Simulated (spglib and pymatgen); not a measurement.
Space group Cmcm (No. 63); a = 3.7558 Å, b = 6.8079 Å, c = 15.0643 Å, α = β = γ = 90.00°

```
atom  site  symmetry       x       y       z
----  ----  --------  ------  ------  ------
Dy      8f       m..  0.0000  0.6646  0.0932
C       4c       m2m  0.0000  0.0738  0.7500
O       8f       m..  0.0000  0.0148  0.1740
O       8f       m..  0.0000  0.3362  0.0575
O       4c       m2m  0.0000  0.7393  0.2500
```

Expand the sites to the full conventional cell.

32 atoms, in fractional coordinates:

```
atom       x       y       z
----  ------  ------  ------
Dy    0.0000  0.3354  0.5932
Dy    0.0000  0.3354  0.9068
Dy    0.0000  0.6646  0.0932
Dy    0.0000  0.6646  0.4068
Dy    0.5000  0.1646  0.0932
Dy    0.5000  0.1646  0.4068
Dy    0.5000  0.8354  0.5932
Dy    0.5000  0.8354  0.9068
C     0.0000  0.0738  0.7500
C     0.0000  0.9262  0.2500
C     0.5000  0.4262  0.2500
C     0.5000  0.5738  0.7500
O     0.0000  0.0148  0.1740
O     0.0000  0.0148  0.3260
O     0.0000  0.9852  0.6740
O     0.0000  0.9852  0.8260
O     0.5000  0.4852  0.6740
O     0.5000  0.4852  0.8260
O     0.5000  0.5148  0.1740
O     0.5000  0.5148  0.3260
O     0.0000  0.3362  0.0575
O     0.0000  0.3362  0.4425
O     0.0000  0.6638  0.5575
O     0.0000  0.6638  0.9425
O     0.5000  0.1638  0.5575
O     0.5000  0.1638  0.9425
O     0.5000  0.8362  0.0575
O     0.5000  0.8362  0.4425
O     0.0000  0.2607  0.7500
O     0.0000  0.7393  0.2500
O     0.5000  0.2393  0.2500
O     0.5000  0.7607  0.7500
```

The structure is the DFT-relaxed one (GGA, GGA+U or r2SCAN) of Materials Project entry mp-1225362. By spglib and pymatgen, symprec 0.01 Å.
